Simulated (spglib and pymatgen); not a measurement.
# LaPO4: a form to analyse

This cell was written in a non-standard basis with a shifted origin.

```xyz
18
Lattice="12.7110 -4.6609 3.8314 -5.7299 6.3567 -4.5312 7.9127 0.4454 5.5643" Properties=species:S:1:pos:R:3 pbc="T T T"
La     2.9383     4.9976     0.7316
La     4.5567    -1.3734     1.4367
La     5.9586     1.6109     4.0412
O      7.0032    -1.1401     1.2608
O      7.8001     0.1360     3.3315
O      6.3764     1.8127    -0.2741
O     10.9376    -0.4469     4.9659
O      8.8756    -1.9674     2.7517
O      4.9647     1.0402     1.7163
O      4.3380     3.0231     0.2707
O     13.3403    -0.5223     4.5935
O     11.9127     1.0722     3.1895
O      9.1310     0.0358     1.1791
O      6.2919     3.0682     1.9238
O     -0.8876     3.3468    -1.1049
P      8.2024    -0.7339     2.1307
P     12.0036    -0.3028     3.8689
P      5.4927     2.2361     0.9091
```

### Question
Determine the space group and list the independent atoms.

### Answer
Hexagonal, point group 622, Pearson symbol hP18; the primitive cell holds 18 atoms. Sites, in one of the equivalent choices of origin:

Space group P6₂22 (No. 180); a = 7.218 Å, b = 7.218 Å, c = 6.455 Å, α = 90.00°, β = 90.00°, γ = 120.00°

```csv
atom,site,symmetry,x,y,z
La,3c,222,0.5000,0.0000,0.0000
P,3d,222,0.5000,0.0000,0.5000
O,12k,1,0.1360,0.6885,0.0213
```

Coordinates from mp-8133 of the Materials Project (computed, not measured). Analysis: spglib and pymatgen, 0.01 Å.
